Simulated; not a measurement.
# BiN (model cell, started as NiAs type): following an unstable mode, part 2 of 2

Which phase does BiN (model cell, started as NiAs type) fall into along its unstable mode, and how much energy does it gain?

DFT PBEsol, scalar-relativistic, plane waves, PAW.

So far. Step 4 (The mode frozen in, largest atomic shift 0.32 Å): The run ends at a pressure of 1.97 GPa, with forces up to 0.32 eV/Å. Step 5 (Energy along the mode, all amplitudes (two of the runs …): The lowest of the steps tried is at 0.32 Å, 9.79 meV/atom below the parent; the bottom of the well need not coincide with a step.

The structure was built from a prototype and need not be the compound's stable phase.

## (6) Relaxing from the distorted cell

Starting from the lowest point found, all atoms and the cell are let go, so that strain and other modes of the same symmetry can join in.

Contents of input.yaml:

```yaml
crystal:
  lattice:
    - [-3.4973696593, -2.9557e-06, 0.0]
    - [0.0, 0.0, -6.333470015]
    - [1.7486925089, -9.0864314363, 0.0]
  atoms:
    - { symbol: Bi, position: [0.6652500537, 0.0036410669, 0.3305001074] }
    - { symbol: Bi, position: [0.0014165672, -0.0036409493, 0.0028331345] }
    - { symbol: Bi, position: [0.3333333277, 1.45e-08, 0.6666666554] }
    - { symbol: Bi, position: [0.6680832796, 0.5036410669, 0.3361665593] }
    - { symbol: Bi, position: [-0.0014165672, 0.4963590507, -0.0028331345] }
    - { symbol: Bi, position: [0.333333339, 0.5000000145, 0.666666678] }
    - { symbol: "N", position: [0.2222222222, 0.7055927294, 0.4444444444] }
    - { symbol: "N", position: [0.5555555556, 0.8005239892, 0.1111111111] }
    - { symbol: "N", position: [0.8888888889, 0.7438816704, 0.7777777778] }
    - { symbol: "N", position: [0.7777777778, 0.2561179507, 0.5555555556] }
    - { symbol: "N", position: [0.1111111111, 0.1994747746, 0.2222222222] }
    - { symbol: "N", position: [0.4444444444, 0.2944074966, 0.8888888889] }
kpoints:
  mp_grid: { grid: [10, 6, 10] }
hamiltonian:
  xc: pbesol
scf:
  occupations: { method: methfessel_paxton, width: 0.15 }
output:
  forces: true
  stress: true
  eigenvalues: true
relax:
  adjacent_minimum: "off"
  f_tol: 0.002
  max_steps: 120
  cell: { stress_tol: 0.03 }
```

The run is started by

```bash
> dft run input.yaml --threads 4 --pin off --max-ram 7168MiB --backend cpu --events-out ev --progress --plain --runs-dir out
```

Numbers of over 12 decimals in the logs are rounded to 6 here.

The program printed:

```text
[...]
Crystal: 12 atoms, lattice volume = 201.269 Å³
Basis set: ecut = 420 eV, 3935 PW (Γ), exchange–correlation on 48×90×128 points (8 copies of the dense FFT grid, shifted against one another)
Bands: 72, of which v1, the nominal top of the filled ones, is band 60 counted from 1 (59 counted from 0)
Symmetry: 4 space group operations
[...]
k-points: 172 of 600
[...]
SCF iter   1: F=—  HF=-75713.090874 eV  |F-HF|=—  |Δ(HF+E_count)|=         —  Δρ=1.83e-2  dr2=8.95e-1  ethr=1.77e-3  ⟨swp⟩=5.6  Hψ=48016  notcnv=0
[...]
SCF iter   8: F=-75712.923642 eV  HF=-75712.923642 eV  |F-HF|=1.80e-8  |Δ(HF+E_count)|=   6.80e-8  S|Δr|=    0.00e0  Δρ=2.96e-6  dr2=3.74e-8  ethr=8.33e-11  ⟨swp⟩=10.6  Hψ=59133  notcnv=0
SCF 1 converged in 8 iterations: F = -75712.923642 eV  dr2 = 3.74e-8
[...]
relax step   1: F+E_penalty+E_count = -75712.92364247 eV  Δ(F+E_penalty+E_count) = +0.000e0 eV  max|allowed force component| = 2.609e-1 eV/Å  Δτ_max = 0.0000 Å  P = +1.971 GPa  Ω = 201.269 Å³  (8 SCF iters, dr2 threshold 1.00e-7 eV, accepted)
Crystal: 12 atoms, lattice volume = 209.101 Å³
Basis set: ecut = 420 eV, 4089 PW (Γ), exchange–correlation on 48×90×128 points (8 copies of the dense FFT grid, shifted against one another)
[...]
iter 1 solved again at ethr=1.09e-4 eV; its pass at ethr=3.10e-3 eV (dr2=1.30e-1 eV) is discarded
[...]
SCF iter   7: F=-75712.940866 eV  HF=-75712.940866 eV  |F-HF|=1.71e-7  |Δ(HF+E_count)|=   3.04e-7  S|Δr|=    0.00e0  Δρ=6.25e-6  dr2=2.92e-7  ethr=1.00e-9  ⟨swp⟩=6.7  Hψ=45855  notcnv=0
SCF 2 converged in 7 iterations: F = -75712.940866 eV  dr2 = 2.92e-7
relax step   2: F+E_penalty+E_count = -75712.94086561 eV  Δ(F+E_penalty+E_count) = -1.722e-2 eV  max|allowed force component| = 4.014e-1 eV/Å  Δτ_max = 0.0820 Å  P = -2.856 GPa  Ω = 209.101 Å³  energy of the carried Pulay correction = -1.473e-2 eV  (7 SCF iters, dr2 threshold 1.20e-6 eV, accepted)
Crystal: 12 atoms, lattice volume = 205.406 Å³
Basis set: ecut = 420 eV, 4013 PW (Γ), exchange–correlation on 48×90×128 points (8 copies of the dense FFT grid, shifted against one another)
[...]
SCF iter   6: F=-75713.056854 eV  HF=-75713.056855 eV  |F-HF|=3.73e-7  |Δ(HF+E_count)|=   2.94e-7  S|Δr|=    0.00e0  Δρ=7.39e-6  dr2=4.69e-7  ethr=1.00e-9  ⟨swp⟩=7.3  Hψ=51342  notcnv=0
SCF 3 converged in 6 iterations: F = -75713.056854 eV  dr2 = 4.69e-7
relax step   3: F+E_penalty+E_count = -75713.05685432 eV  Δ(F+E_penalty+E_count) = -1.160e-1 eV  max|allowed force component| = 2.997e-1 eV/Å  Δτ_max = 0.0301 Å  P = -0.731 GPa  Ω = 205.406 Å³  energy of the carried Pulay correction = -7.853e-3 eV  (6 SCF iters, dr2 threshold 1.20e-6 eV, accepted)
[... from here on, the SCF cycles and remarks between the steps are left out ...]
relax step   4: F+E_penalty+E_count = -75713.17694300 eV  Δ(F+E_penalty+E_count) = -1.201e-1 eV  max|allowed force component| = 3.621e-1 eV/Å  Δτ_max = 0.0953 Å  P = +0.615 GPa  Ω = 203.757 Å³  energy of the carried Pulay correction = -4.742e-3 eV  (6 SCF iters, dr2 threshold 1.20e-6 eV, accepted)
relax step   5: F+E_penalty+E_count = -75713.45482122 eV  Δ(F+E_penalty+E_count) = -2.779e-1 eV  max|allowed force component| = 4.725e-1 eV/Å  Δτ_max = 0.2000 Å  P = -1.047 GPa  Ω = 209.150 Å³  energy of the carried Pulay correction = -1.482e-2 eV  (7 SCF iters, dr2 threshold 1.20e-6 eV, accepted)
relax step   6: F+E_penalty+E_count = -75713.57583056 eV  Δ(F+E_penalty+E_count) = -1.210e-1 eV  max|allowed force component| = 7.890e-1 eV/Å  Δτ_max = 0.1950 Å  P = +0.098 GPa  Ω = 211.203 Å³  energy of the carried Pulay correction = -1.859e-2 eV  (8 SCF iters, dr2 threshold 1.20e-6 eV, accepted)
relax step   7: F+E_penalty+E_count = -75713.94423945 eV  Δ(F+E_penalty+E_count) = -3.684e-1 eV  max|allowed force component| = 4.023e-1 eV/Å  Δτ_max = 0.1846 Å  P = +1.946 GPa  Ω = 209.168 Å³  energy of the carried Pulay correction = -1.486e-2 eV  (7 SCF iters, dr2 threshold 1.20e-6 eV, accepted)
relax step   8: F+E_penalty+E_count = -75714.07771628 eV  Δ(F+E_penalty+E_count) = -1.335e-1 eV  max|allowed force component| = 2.734e-1 eV/Å  Δτ_max = 0.1614 Å  P = +0.521 GPa  Ω = 213.236 Å³  energy of the carried Pulay correction = -2.228e-2 eV  (7 SCF iters, dr2 threshold 1.20e-6 eV, accepted)
relax step   9: F+E_penalty+E_count = -75713.99641104 eV  Δ(F+E_penalty+E_count) = +8.131e-2 eV  max|allowed force component| = 4.763e-1 eV/Å  Δτ_max = 0.0946 Å  P = -3.266 GPa  Ω = 221.279 Å³  energy of the carried Pulay correction = -3.656e-2 eV  (7 SCF iters, dr2 threshold 1.20e-6 eV, rejected (line search))
relax step  10: F+E_penalty+E_count = -75714.11880355 eV  Δ(F+E_penalty+E_count) = -4.109e-2 eV  max|allowed force component| = 2.208e-1 eV/Å  Δτ_max = 0.0462 Å  P = +0.034 GPa  Ω = 213.866 Å³  energy of the carried Pulay correction = -2.342e-2 eV  (11 SCF iters, accepted)
relax step  11: F+E_penalty+E_count = -75714.16697067 eV  Δ(F+E_penalty+E_count) = -4.817e-2 eV  max|allowed force component| = 1.398e-1 eV/Å  Δτ_max = 0.1000 Å  P = +0.014 GPa  Ω = 213.740 Å³  energy of the carried Pulay correction = -2.320e-2 eV  (6 SCF iters, dr2 threshold 1.20e-6 eV, accepted)
relax step  12: F+E_penalty+E_count = -75714.19454715 eV  Δ(F+E_penalty+E_count) = -2.758e-2 eV  max|allowed force component| = 1.670e-1 eV/Å  Δτ_max = 0.1463 Å  P = +0.094 GPa  Ω = 213.599 Å³  energy of the carried Pulay correction = -2.294e-2 eV  (7 SCF iters, dr2 threshold 1.20e-6 eV, accepted)
relax step  13: F+E_penalty+E_count = -75714.20484097 eV  Δ(F+E_penalty+E_count) = -1.029e-2 eV  max|allowed force component| = 3.368e-2 eV/Å  Δτ_max = 0.0497 Å  P = -0.032 GPa  Ω = 213.222 Å³  energy of the carried Pulay correction = -2.226e-2 eV  (6 SCF iters, dr2 threshold 1.20e-6 eV, accepted)
relax step  14: F+E_penalty+E_count = -75714.20635362 eV  Δ(F+E_penalty+E_count) = -1.513e-3 eV  max|allowed force component| = 1.011e-2 eV/Å  Δτ_max = 0.0226 Å  P = -0.008 GPa  Ω = 212.978 Å³  energy of the carried Pulay correction = -2.182e-2 eV  (6 SCF iters, dr2 threshold 7.09e-8 eV, accepted)
relax step  15: F+E_penalty+E_count = -75714.20658930 eV  Δ(F+E_penalty+E_count) = -2.357e-4 eV  max|allowed force component| = 8.160e-3 eV/Å  Δτ_max = 0.0058 Å  P = +0.006 GPa  Ω = 212.880 Å³  energy of the carried Pulay correction = -2.164e-2 eV  (6 SCF iters, dr2 threshold 7.81e-9 eV, accepted)
relax step  16: F+E_penalty+E_count = -75714.20656889 eV  Δ(F+E_penalty+E_count) = +2.041e-5 eV  max|allowed force component| = 1.808e-3 eV/Å  Δτ_max = 0.0017 Å  P = -0.003 GPa  Ω = 212.913 Å³  energy of the carried Pulay correction = -2.170e-2 eV  (5 SCF iters, dr2 threshold 4.66e-9 eV, accepted)
relax step  17: F+E_penalty+E_count = -75714.25742473 eV  Δ(F+E_penalty+E_count) = -5.086e-2 eV  max|allowed force component| = 2.276e-3 eV/Å  Δτ_max = 0.0000 Å  P = +0.293 GPa  Ω = 212.913 Å³  stress off target by 6.77e-1 GPa  SCF on the basis re-selected at this cell (its energy is not comparable with the rows above)  (8 SCF iters)
relax step  18: F+E_penalty+E_count = -75714.25794167 eV  Δ(F+E_penalty+E_count) = -5.169e-4 eV  max|allowed force component| = 1.871e-2 eV/Å  Δτ_max = 0.0141 Å  P = -0.091 GPa  Ω = 214.027 Å³  energy of the carried Pulay correction = -2.112e-3 eV  (5 SCF iters, dr2 threshold 1.15e-6 eV, accepted)
relax step  19: F+E_penalty+E_count = -75714.25896604 eV  Δ(F+E_penalty+E_count) = -1.024e-3 eV  max|allowed force component| = 8.647e-3 eV/Å  Δτ_max = 0.0059 Å  P = -0.006 GPa  Ω = 213.654 Å³  energy of the carried Pulay correction = -1.391e-3 eV  (5 SCF iters, dr2 threshold 4.98e-8 eV, accepted)
relax step  20: F+E_penalty+E_count = -75714.25898726 eV  Δ(F+E_penalty+E_count) = -2.122e-5 eV  max|allowed force component| = 2.744e-3 eV/Å  Δτ_max = 0.0021 Å  P = +0.017 GPa  Ω = 213.658 Å³  energy of the carried Pulay correction = -1.398e-3 eV  (6 SCF iters, dr2 threshold 4.67e-9 eV, accepted)
relax step  21: F+E_penalty+E_count = -75714.25895435 eV  Δ(F+E_penalty+E_count) = +3.291e-5 eV  max|allowed force component| = 4.211e-4 eV/Å  Δτ_max = 0.0004 Å  P = -0.001 GPa  Ω = 213.677 Å³  energy of the carried Pulay correction = -1.435e-3 eV  (6 SCF iters, dr2 threshold 4.71e-10 eV, accepted)
[...]
SCF iter   5: F=-75714.260526 eV  HF=-75714.260526 eV  |F-HF|=0.00e0  |Δ(HF+E_count)|=  1.46e-11  S|Δr|=    0.00e0  Δρ=6.07e-8  dr2=3.61e-11  ethr=1.00e-12  ⟨swp⟩=5.7  Hψ=48515  notcnv=0
SCF 22 converged in 5 iterations: F = -75714.260526 eV  dr2 = 3.61e-11
relax step  22: F+E_penalty+E_count = -75714.26052565 eV  Δ(F+E_penalty+E_count) = -1.571e-3 eV  max|allowed force component| = 3.751e-4 eV/Å  Δτ_max = 0.0000 Å  P = +0.001 GPa  Ω = 213.677 Å³  stress off target by 1.96e-2 GPa  SCF on the basis re-selected at this cell (its energy is not comparable with the rows above)  (5 SCF iters)
[...]
SCF converged after 5 iterations
[...]
Free energy (F): -75714.260526 eV
[...]
Internal energy: -75714.258781 eV  (E = F + TS)
E sigma→0 (E₀):  -75714.260089 eV
Entropy (-TS):   -0.001745 eV (-0.145 meV/atom)
Fermi energy:    12.067270 eV
[...]
--- Forces (eV/Å), atoms counted from 1 ---
  atom   1  Bi    -0.00000000     0.00030334     0.00002113
  atom   2  Bi     0.00000000    -0.00030334    -0.00002113
  atom   3  Bi     0.00000000     0.00000000     0.00000000
  atom   4  Bi     0.00000000    -0.00037512    -0.00014411
  atom   5  Bi    -0.00000000     0.00037512     0.00014411
  atom   6  Bi     0.00000000     0.00000000     0.00000000
  atom   7  N     -0.00000000     0.00023281     0.00016973
  atom   8  N     -0.00000000     0.00013113     0.00017691
  atom   9  N     -0.00000000     0.00020335    -0.00021280
  atom  10  N      0.00000000    -0.00020335     0.00021280
  atom  11  N      0.00000000    -0.00013113    -0.00017691
  atom  12  N      0.00000000    -0.00023281    -0.00016973
  max |Σ_I F_I| component: 5.42e-20 eV/Å
--- Stress (GPa, compression-positive) ---
       -0.005533       0.000000       0.000000
        0.000000      -0.010539      -0.006788
        0.000000      -0.006788       0.018066
  P = ⅓ Tr σ = 0.0007 GPa (0.007 kbar)
--- Band table (eV; the first three rows and the last of 172) ---
  k-point 0: bands = [... 56 lower, 10.6594, 10.8381, 11.1159, 11.7263, 11.8781, 12.1783, 13.2927, 14.5480, ... 8 higher]
  k-point 1: bands = [... 56 lower, 10.6564, 10.8517, 11.0402, 11.7946, 11.9017, 12.2557, 13.2859, 14.3766, ... 8 higher]
  k-point 2: bands = [... 56 lower, 10.6482, 10.8845, 11.0033, 11.7056, 12.1702, 12.3993, 13.2712, 14.2078, ... 8 higher]
  k-point 171: bands = [... 56 lower, 9.8372, 10.1561, 10.4740, 10.5114, 13.1292, 13.2425, 13.8683, 13.9309, ... 8 higher]
--- Relaxed structure (20 steps of the walk, 19 accepted, 2 SCFs on fresh bases) ---
  F+E_penalty+E_count = -75714.26052565 eV   max|allowed force component| = 3.751e-4 eV/Å   (the final SCF, on the basis selected at the relaxed cell)
  cell:  # Å, volume = 213.6771 Å³
    - [-3.526051, -2.9799621542770496e-6, 0]
    - [-1.264910932223804e-7, 0.149671, -6.868759]
    - [1.763033, -8.827167, 0.214728]
  atoms:
    - { symbol: Bi, position: [0.665970, 0.124134, 0.331940] }
    - { symbol: Bi, position: [0.000696519, -0.124134, 0.00139304] }
    - { symbol: Bi, position: [0.333333, 4.5102810375396984e-17, 0.666667] }
    - { symbol: Bi, position: [0.667019, 0.618654, 0.334038] }
    - { symbol: Bi, position: [-0.000352534, 0.381346, -0.000705067] }
    - { symbol: Bi, position: [0.333333, 0.500000, 0.666667] }
    - { symbol: N, position: [0.225839, 0.762740, 0.451679] }
    - { symbol: N, position: [0.546035, 0.714408, 0.092069] }
    - { symbol: N, position: [0.881316, 0.751466, 0.762632] }
    - { symbol: N, position: [0.785351, 0.248534, 0.570702] }
    - { symbol: N, position: [0.120632, 0.285592, 0.241264] }
    - { symbol: N, position: [0.440827, 0.237260, 0.881655] }
```

Wall time 24 min (4 threads of Arm Neoverse N1, shared host); peak memory 2.1 GiB.

Relaxation path:

| step | energy less that of the first step (eV) | largest force component (eV/Å) | pressure (GPa) | volume (Å³) |
| --- | --- | --- | --- | --- |
| 1 | 0.0000 | 0.2609 | 1.97 | 201.27 |
| 2 | -0.0172 | 0.4014 | -2.86 | 209.10 |
| 3 | -0.1332 | 0.2997 | -0.73 | 205.41 |
| 4 | -0.2533 | 0.3621 | 0.61 | 203.76 |
| 5 | -0.5312 | 0.4725 | -1.05 | 209.15 |
| 6 | -0.6522 | 0.7890 | 0.10 | 211.20 |
| 7 | -1.0206 | 0.4023 | 1.95 | 209.17 |
| 8 | -1.1541 | 0.2734 | 0.52 | 213.24 |
| 9 | -1.0728 | 0.4763 | -3.27 | 221.28 |
| 10 | -1.1952 | 0.2208 | 0.03 | 213.87 |
| 11 | -1.2433 | 0.1398 | 0.01 | 213.74 |
| 12 | -1.2709 | 0.1670 | 0.09 | 213.60 |
| 13 | -1.2812 | 0.0337 | -0.03 | 213.22 |
| 14 | -1.2827 | 0.0101 | -0.01 | 212.98 |
| 15 | -1.2829 | 0.0082 | 0.01 | 212.88 |
| 16 | -1.2829 | 0.0018 | 0.00 | 212.91 |
| 17* | -1.3338 | 0.0023 | 0.29 | 212.91 |
| 18 | -1.3343 | 0.0187 | -0.09 | 214.03 |
| 19 | -1.3353 | 0.0086 | -0.01 | 213.65 |
| 20 | -1.3353 | 0.0027 | 0.02 | 213.66 |
| 21 | -1.3353 | 0.0004 | 0.00 | 213.68 |
| 22* | -1.3369 | 0.0004 | 0.00 | 213.68 |

Relaxation steps marked * repeat the geometry before them on a plane-wave basis chosen anew for their cell, so energy and pressure can jump there. Relaxation step 9 was tried and not accepted.

Forces are held to the 4 operations that the run works with; a distortion that breaks them can't arise in this run.

| cell as run | before | after | change |
| --- | --- | --- | --- |
| a (Å) | 3.497 | 3.526 | +0.8 % |
| b (Å) | 6.333 | 6.870 | +8.5 % |
| c (Å) | 9.253 | 9.004 | -2.7 % |
| α (°) | 90.00 | 92.59 | +2.9 % |
| β (°) | 100.89 | 101.29 | +0.4 % |
| volume (Å³/atom) | 16.77 | 17.81 | +6.2 % |

The atoms that moved most (Å, as changes of fractional coordinates times the final cell):

| atom | dx | dy | dz | length |
| --- | --- | --- | --- | --- |
| Bi2 | 0.000 | -0.005 | 0.827 | 0.827 |
| Bi1 | 0.000 | 0.005 | -0.827 | 0.827 |
| Bi5 | 0.000 | -0.036 | 0.790 | 0.791 |
| Bi4 | 0.000 | 0.036 | -0.790 | 0.791 |
| N11 | 0.000 | -0.155 | -0.587 | 0.608 |
| N8 | 0.000 | 0.155 | 0.587 | 0.608 |
| N12 | 0.000 | 0.055 | 0.391 | 0.395 |
| N7 | 0.000 | -0.055 | -0.391 | 0.395 |

The relaxed structure:

```cif
data_structure
_symmetry_space_group_name_H-M 'P 1'
_symmetry_Int_Tables_number 1
_cell_length_a 3.5261
_cell_length_b 6.8704
_cell_length_c 9.0041
_cell_angle_alpha 92.591
_cell_angle_beta 101.292
_cell_angle_gamma 90.000
_cell_volume 213.68
loop_
_atom_site_label
_atom_site_type_symbol
_atom_site_fract_x
_atom_site_fract_y
_atom_site_fract_z
_atom_site_occupancy
Bi1 Bi 0.66597 0.12413 0.33194 1
Bi2 Bi 0.00070 0.87587 0.00139 1
Bi3 Bi 0.33333 0.00000 0.66667 1
Bi4 Bi 0.66702 0.61865 0.33404 1
Bi5 Bi 0.99965 0.38135 0.99929 1
Bi6 Bi 0.33333 0.50000 0.66667 1
N7 N 0.22584 0.76274 0.45168 1
N8 N 0.54603 0.71441 0.09207 1
N9 N 0.88132 0.75147 0.76263 1
N10 N 0.78535 0.24853 0.57070 1
N11 N 0.12063 0.28559 0.24126 1
N12 N 0.44083 0.23726 0.88165 1
```

Numbers from this step:

* pressure: 6.64e-4 GPa
* volume per atom: 17.81 Å³

The distorted start has space group C2/m; the relaxation ends in C2/m.

## (7) The phases reached

The phases reached along the modes that were followed are set side by side.

Energies are those of the first relaxation, on the mesh of the frozen mode; space group, volume and gap are those of the last relaxation. Phases, by row:

| mode frozen in | space group | energy from parent (meV/atom) | volume (Å³/atom) | gap on mesh (eV) | lowest zone-centre optical mode (cm⁻¹) | largest shift (Å) |
| --- | --- | --- | --- | --- | --- | --- |
| parent | P6_3/mmc | 0 | 16.77 | 0 | – | – |
| q = (0, 0, 0), 278i cm⁻¹ | P6_3mc | -149.9 | 18.44 | 0 | 14.9 | 0.33 |
| q = (0, 0.333, 0), 173i cm⁻¹ | C2/m | -121.2 | 17.81 | 0 | – | 0.854 |

## (8) Results

| Property | Result |
| --- | --- |
| unstable mode of the parent | q = (0, 0.333, 0), 173i cm⁻¹ |
| depth at the lowest point sampled | 9.79 meV/atom |
| largest atomic shift at that point | 0.32 Å |
| space group reached (within 0.01 Å) | C2/m |
| energy gained over the parent (first relaxation, on the mesh of the frozen mode) | 121 meV/atom |
| volume per atom, phase reached | 17.8 Å³ |

What this shows: From this start the structure relaxes into C2/m, 121 meV/atom below the parent. At the parent's cell the well is 9.795 meV/atom deep on the steps tried, with its lowest point at a shift of 0.32 Å. Relaxing atoms and cell changes the gain by +111.41 meV/atom against the lowest step (energies at zero smearing). Most of the total comes from this relaxation. The frozen pattern makes up only 1 % of the final shifts of the atoms, so other modes or strain give most of the change. The modes of the phase reached were not computed on this path. Of the 2 patterns followed to their end from this parent, this one ends 28.7 meV/atom above the lowest, P6_3mc. Each path keeps the symmetry of its pattern, so a lower phase may lie along a pattern not tried. The q mesh is too sparse to interpolate, so only the solved wavevectors are given. With no gap, or one that is small against the smearing, the frequencies hang on the k mesh and the smearing, most of all near Kohn anomalies. Spin-orbit coupling is left out, which can matter for the heavy elements here. The starting cell was built on a prototype and not taken from a measurement, so the phase need not exist.

[Logs are printed without paths, hosts, clocks, repeated set-up lines and the standing remarks that a program may print on its own settings, such as how far it seeks lower states.]

[Hosts, paths, dates, database ids (printed as entryN), source tags and the programs' standing remarks are cut or masked in the printed files.]
